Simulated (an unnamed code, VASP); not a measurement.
## InGaSbP in two plane-wave programs

Aim: how closely do two programs agree when they are given the same cell, functional and k mesh? Of the first pair: The structure shown is the start of the unnamed-code relaxation below; VASP solves that cell, so the two are compared at the walk's first step.

Main program and level: unnamed code; plane waves, with VASP 6.6.1 beside it; LDA.

**1. The structure**

The cell holds 16 atoms: 4 In, 4 P, 4 Ga and 4 Sb. Its edges and angles: a = 4.326 Å, b = 4.326 Å, c = 23.393 Å, α = 90.0°, β = 90.0°, γ = 90.0°. It derives from InP and GaSb. As first built, before any earlier steps moved the atoms or strained the cell (in the runner's words): kind superlattice; a InP; b GaSb; planes_each 8; in_plane_lattice_ang 6.118. The structure's axis is c.

**2. The unnamed code: relaxation, LDA**

The unnamed code runs on its default PAW (the set named soft_2) files.

The two programs are compared at the cell with which this relaxation starts, whose forces are those of its first step.

Input file input.yaml:

```yaml
crystal:
  lattice:
    - [4.3260792873, 0.0, 0.0]
    - [0.0, 4.3260792873, 0.0]
    - [0.0, 0.0, 23.3926]
  atoms:
    - { symbol: In, position: [0.0, 0.0, 0.0] }
    - { symbol: P, position: [0.5, 0.0, 0.0596160752] }
    - { symbol: In, position: [0.5, 0.5, 0.1192321503] }
    - { symbol: P, position: [0.0, 0.5, 0.1788482255] }
    - { symbol: In, position: [0.0, 0.0, 0.2384643007] }
    - { symbol: P, position: [0.5, 0.0, 0.2980803758] }
    - { symbol: In, position: [0.5, 0.5, 0.357696451] }
    - { symbol: P, position: [0.0, 0.5, 0.4173125262] }
    - { symbol: Ga, position: [0.0, 0.0, 0.4769286014] }
    - { symbol: Sb, position: [0.5, 0.0, 0.5423125262] }
    - { symbol: Ga, position: [0.5, 0.5, 0.607696451] }
    - { symbol: Sb, position: [0.0, 0.5, 0.6730803758] }
    - { symbol: Ga, position: [0.0, 0.0, 0.7384643007] }
    - { symbol: Sb, position: [0.5, 0.0, 0.8038482255] }
    - { symbol: Ga, position: [0.5, 0.5, 0.8692321503] }
    - { symbol: Sb, position: [0.0, 0.5, 0.9346160752] }
kpoints:
  mp_grid: { grid: [6, 6, 1] }
scf:
  occupations: { method: fermi_dirac, width: 0.02 }
  n_extra_bands: 16
hamiltonian:
  xc: lda
  pseudopotentials: { kind: paw }
output:
  forces: true
relax:
  f_tol: 0.03
  max_steps: 40
  cell: { fix: [a, b, angles] }
```

The run is started by

```
dft run input.yaml --threads 4 --pin off --max-ram 10240MiB --backend cpu --events-out ev --progress --plain --runs-dir out
```

Numbers of over 12 decimals in the logs are rounded to 6 here.

The log of the run:

```text
scf.n_extra_bands = 16 over 92 filled bands (N_el = 184.0): the run solves 108 bands
Engine: dft, aarch64-unknown-linux-gnu
Pseudopotentials: kind: paw
Pseudopotential: In, paw, valence charge 13, recommended cutoff 420 eV (normal), In.paw
Pseudopotential: P, paw, valence charge 5, recommended cutoff 420 eV (normal), P.paw
Pseudopotential: Ga, paw, valence charge 13, recommended cutoff 420 eV (normal), Ga.paw
Pseudopotential: Sb, paw, valence charge 15, recommended cutoff 420 eV (normal), Sb.paw
Functional definition: SPW92
  exchange = slater_x
  correlation = pw_c
Crystal: 16 atoms, lattice volume = 437.792 Å³
Basis set: ecut = 420 eV, 8567 PW (Γ)
Bands: 108, of which v1, the nominal top of the filled ones, is band 92 counted from 1 (91 counted from 0)
Symmetry: 4 space group operations
Space group: Pmm2 (ITA 25), of the structure as read, at distance tolerance 7.6e-5 Å
k-points: 16 of 36
Non-local potential: In, projectors of the file, l = 0: 2, l = 1: 2, l = 2: 2, l = 3: 2
Non-local potential: P, projectors of the file, l = 0: 2, l = 1: 2, l = 2: 2
Non-local potential: Ga, projectors of the file, l = 0: 2, l = 1: 2, l = 2: 3, l = 3: 1
Non-local potential: Sb, projectors of the file, l = 0: 2, l = 1: 2, l = 2: 2, l = 3: 2
PAW form: soft (Blöchl's): semilocal exchange-correlation on the pseudo side does not see the compensation charge
PAW frozen core: In, regenerated for the run's functional, and the local potential with it (the file was generated under x = pbe(κ = 0.804, μ = 0.219515), c = pbe(β = 0.066725))
PAW frozen core: P, regenerated for the run's functional, and the local potential with it (the file was generated under x = pbe(κ = 0.804, μ = 0.219515), c = pbe(β = 0.066725))
PAW frozen core: Ga, regenerated for the run's functional, and the local potential with it (the file was generated under x = pbe(κ = 0.804, μ = 0.219515), c = pbe(β = 0.066725))
PAW frozen core: Sb, regenerated for the run's functional, and the local potential with it (the file was generated under x = pbe(κ = 0.804, μ = 0.219515), c = pbe(β = 0.066725))
PAW one-centre angular grid: In, 590 points (default); XC on 64 Gauss nodes
PAW one-centre angular grid: P, 110 points (default); XC on 64 Gauss nodes
PAW one-centre angular grid: Ga, 590 points (default); XC on 64 Gauss nodes
PAW one-centre angular grid: Sb, 590 points (default); XC on 64 Gauss nodes
Initial density: superposition of atomic densities (neutral atoms: chi_scale 0, normalization atom), corrected by the library's trained network
Initial wavefunctions: pseudopotential atomic-orbital guess
Functional: x = slater, c = lda
SCF iter   1: F=—  HF=-64905.772729 eV  |F-HF|=—  |Δ(HF+E_count)|=         —  Δρ=7.30e-3  dr2=2.75e-1  ethr=1.77e-3  ⟨swp⟩=7.7  Hψ=7819  notcnv=0  defer=11
preconditioner: auto → LDOS  [insulator: Δε(μ)=0.116 eV  Ē_g=13.044 eV  σ=0.020 eV  W_gap=0.89  n_scr=104 (ndim 8)  ℏωp=21.3 eV  f_vac=0.055  D(μ)=0.34/eV (n_scr^D=2)  ε∞_Penn≈3.7  β→1.0]
SCF iter   2: F=—  HF=-64905.759446 eV  |F-HF|=—  |Δ(HF+E_count)|=   1.33e-2  Δρ=4.71e-3  dr2=2.52e-1  ethr=1.50e-4  ⟨swp⟩=3.3  Hψ=3835  notcnv=0  defer=142
SCF iter   3: F=—  HF=-64905.703347 eV  |F-HF|=—  |Δ(HF+E_count)|=   5.61e-2  Δρ=6.84e-4  dr2=7.80e-3  ethr=1.37e-4  ⟨swp⟩=3.3  Hψ=2296  notcnv=0  defer=142
SCF iter   4: F=—  HF=-64905.702423 eV  |F-HF|=—  |Δ(HF+E_count)|=   9.24e-4  Δρ=3.14e-4  dr2=2.16e-3  ethr=4.24e-6  ⟨swp⟩=3.0  Hψ=3278  notcnv=0  defer=142
SCF iter   5: F=—  HF=-64905.702030 eV  |F-HF|=—  |Δ(HF+E_count)|=   3.93e-4  Δρ=8.54e-5  dr2=4.42e-5  ethr=1.17e-6  ⟨swp⟩=2.1  Hψ=1957  notcnv=0  defer=142
SCF iter   6: F=—  HF=-64905.701962 eV  |F-HF|=—  |Δ(HF+E_count)|=   6.79e-5  Δρ=1.53e-5  dr2=2.64e-6  ethr=2.40e-8  ⟨swp⟩=2.1  Hψ=3149  notcnv=0  defer=142
SCF iter   7: F=—  HF=-64905.701962 eV  |F-HF|=—  |Δ(HF+E_count)|=   3.44e-7  Δρ=5.26e-6  dr2=2.78e-7  ethr=1.44e-9  ⟨swp⟩=2.9  Hψ=2212  notcnv=0  defer=142
SCF iter   8: F=-64905.701962 eV  HF=-64905.701962 eV  |F-HF|=8.70e-9  |Δ(HF+E_count)|=   6.39e-8  Δρ=1.68e-6  dr2=1.46e-8  ethr=5.43e-11  ⟨swp⟩=5.0  Hψ=6178  notcnv=0
SCF 1 converged in 8 iterations: F = -64905.701962 eV  dr2 = 1.46e-8
  greatest PAW one-centre occupation: 0.998 electrons in one spin orbital (limit 2), on the Sb atom at site 15 (counted from 0), in its partial waves of l = 2
relax step   1: F+E_penalty+E_count = -64905.70196195 eV  Δ(F+E_penalty+E_count) = +0.000e0 eV  max|allowed force component| = 1.276e0 eV/Å  Δτ_max = 0.0000 Å  P = -2.287 GPa  Ω = 437.792 Å³  fix = [a, b, alpha, beta, gamma]  reactions: a -3.037, b -2.542 GPa  (8 SCF iters, dr2 threshold 1.00e-7 eV, accepted)
[...]
relax step   3: F+E_penalty+E_count = -64905.95203214 eV  Δ(F+E_penalty+E_count) = -7.499e-2 eV  max|allowed force component| = 9.990e-2 eV/Å  Δτ_max = 0.0946 Å  P = -1.629 GPa  Ω = 429.732 Å³  energy of the carried Pulay correction = +1.559e-3 eV  fix = [a, b, alpha, beta, gamma]  reactions: a -2.204, b -2.629 GPa  (7 SCF iters, dr2 threshold 1.60e-6 eV, accepted)
[...]
relax step   4: F+E_penalty+E_count = -64905.95349082 eV  Δ(F+E_penalty+E_count) = -1.459e-3 eV  max|allowed force component| = 7.495e-3 eV/Å  Δτ_max = 0.0100 Å  P = -1.591 GPa  Ω = 429.384 Å³  energy of the carried Pulay correction = +1.626e-3 eV  fix = [a, b, alpha, beta, gamma]  reactions: a -2.246, b -2.522 GPa  (5 SCF iters, dr2 threshold 6.24e-7 eV, accepted)
[...]
relax step   5: F+E_penalty+E_count = -64905.95183453 eV  Δ(F+E_penalty+E_count) = +1.656e-3 eV  max|allowed force component| = 7.493e-3 eV/Å  Δτ_max = 0.0000 Å  P = -1.591 GPa  Ω = 429.384 Å³  fix = [a, b, alpha, beta, gamma]  reactions: a -2.245, b -2.522 GPa  stress off target by 5.91e-3 GPa on what of the cell is left free  SCF on the basis re-selected at this cell (its energy is not comparable with the rows above)  (6 SCF iters)
basis re-selected at this cell: Δ(F+E_penalty+E_count) = +1.656e-3 eV, ΔP = -0.000 GPa vs the last step (what re-selecting the basis moved, of the pressure what is left beyond the Pulay correction that the steps carried, after the strain that the cell walked since its last selection, with what the two solves' SCF thresholds leave and, on support functions, any second-order correction that the steps lacked; it is no m [...]
SCF converged after 6 iterations
Free energy (F): -64905.951835 eV
Harris-Foulkes:  -64905.951835 eV  (|F-HF|=4.37e-11)
Internal energy: -64905.950271 eV  (E = F + TS)
E sigma→0 (E₀):  -64905.951053 eV
Entropy (-TS):   -0.001563 eV (-0.098 meV/atom)
Fermi energy:    7.273145 eV
--- Per-component energies (eV) ---
  E_band       = -1306.127483
  E_kinetic    = 2555.115287
  E_local      = -26147.042068  (includes V_loc(G=0)·N_el)
  E_nonlocal   = 4795.424622
  E_hartree    = 11825.755632
  E_xc         = -1923.035027
  E_vxc        = -1268.629304  (∫ρ·V_xc dr)
  E_paw        = -43584.689345  (= ΣΔE_a)
  E_vpaw       = -4892.506633  (= ΣTr[D̂ρ^β])
  E_aug_tail   = -0.000368  (compensation charges beyond the density's cutoff)
  E_ewald      = -12438.235770
  E_core_change = 10.756765  (= ΣΔE_core)
  E_smearing   = -0.001563  (= −TS)
  E_closure    = -0.000000  (closes the sum)
  Σ components = -64905.951835   (vs F -64905.951835, Δ=0.00e0)
--- Forces (eV/Å), atoms counted from 1 ---
  atom   1  In     0.00000000     0.00000000    -0.00749277
  atom   2  P      0.00000000     0.00000000     0.00464368
  atom   3  In     0.00000000     0.00000000    -0.00326995
  atom   4  P      0.00000000     0.00000000     0.00397219
  atom   5  In     0.00000000     0.00000000    -0.00368028
  atom   6  P      0.00000000     0.00000000     0.00021027
  atom   7  In     0.00000000     0.00000000     0.00203569
  atom   8  P      0.00000000     0.00000000    -0.00027678
  atom   9  Ga     0.00000000     0.00000000    -0.00668483
  atom  10  Sb     0.00000000     0.00000000     0.00444340
  atom  11  Ga     0.00000000     0.00000000    -0.00080654
  atom  12  Sb     0.00000000     0.00000000     0.00349336
  atom  13  Ga     0.00000000     0.00000000    -0.00154870
  atom  14  Sb     0.00000000     0.00000000     0.00256402
  atom  15  Ga     0.00000000     0.00000000    -0.00402326
  atom  16  Sb     0.00000000     0.00000000     0.00642164
  max |Σ_I F_I| component: 1.12e-6 eV/Å
--- Stress (GPa, compression-positive) ---
       -2.244981       0.000000       0.000000
        0.000000      -2.521572       0.000000
        0.000000       0.000000      -0.005908
  P = ⅓ Tr σ = -1.5908 GPa (-15.908 kbar)
--- Relaxed structure (4 steps of the walk, 4 accepted, 1 SCFs on fresh bases) ---
  F+E_penalty+E_count = -64905.95183453 eV   max|allowed force component| = 7.493e-3 eV/Å   (the final SCF, on the basis selected at the relaxed cell)
  cell:  # Å, volume = 429.3843 Å³
    - [4.3260792873, 0.0, 0.0]
    - [0.0, 4.3260792873, 0.0]
    - [0.0, 0.0, 22.943372]
  atoms:
    - { symbol: In, position: [0.0, 0.0, 0.00352533] }
    - { symbol: P, position: [0.5, 0.0, 0.063371] }
    - { symbol: In, position: [0.5, 0.5, 0.123602] }
    - { symbol: P, position: [0.0, 0.5, 0.183124] }
    - { symbol: In, position: [0.0, 0.0, 0.243071] }
    - { symbol: P, position: [0.5, 0.0, 0.302716] }
    - { symbol: In, position: [0.5, 0.5, 0.362478] }
    - { symbol: P, position: [0.0, 0.5, 0.422781] }
    - { symbol: Ga, position: [0.0, 0.0, 0.474094] }
    - { symbol: Sb, position: [0.5, 0.0, 0.538804] }
    - { symbol: Ga, position: [0.5, 0.5, 0.603555] }
    - { symbol: Sb, position: [0.0, 0.5, 0.668680] }
    - { symbol: Ga, position: [0.0, 0.0, 0.733853] }
    - { symbol: Sb, position: [0.5, 0.0, 0.798857] }
    - { symbol: Ga, position: [0.5, 0.5, 0.864301] }
    - { symbol: Sb, position: [0.0, 0.5, 0.928615] }
```

Elapsed: 90 s, on 4 threads of Arm Neoverse V2, shared host; peak memory 1.5 GiB.

[end of part 1 of 2]

[Lines on the potential files, build, host, timing and source positions are cut from VASP's logs without a mark.]

[Logs are printed without paths, hosts, clocks, repeated set-up lines and the standing remarks that a program may print on its own settings, such as how far it seeks lower states.]

[Hosts, paths, dates, database ids (printed as entryN), source tags and the programs' standing remarks are cut or masked in the printed files.]

[VASP runs that did not converge can be left out without a line of their own.]
